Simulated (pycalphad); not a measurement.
All values are pycalphad results on the COST 507 light-alloy database (1999) (1 atm), not direct measurements. These are 1990s assessments: newer ones move some temperatures and phases. Kinetics are ignored, which matters at the lower temperatures.

Task: How does the equilibrium phase assembly of Mg-3.067Al-0.3098Li (wt.%) change on cooling from 1050 K to 350 K?

Result: 
| T (K) | phases above | phases below |
|---|---|---|
| 905.1 | LIQUID | HCP_A3 + LIQUID |
| 864.1 | HCP_A3 + LIQUID | HCP_A3 |
| 499.3 | HCP_A3 | ALLI + HCP_A3 |
| 432.6 | ALLI + HCP_A3 | ALLI + ALMG_GAMMA + HCP_A3 |
Changes were sought between steps of 20 K, so a narrower field can be missed.

Database names, with the compositions (at.%) that they take in these runs: ALLI: Al 51 Li 49; ALMG_GAMMA: Mg 59 Al 41. HCP_A3 is hcp.
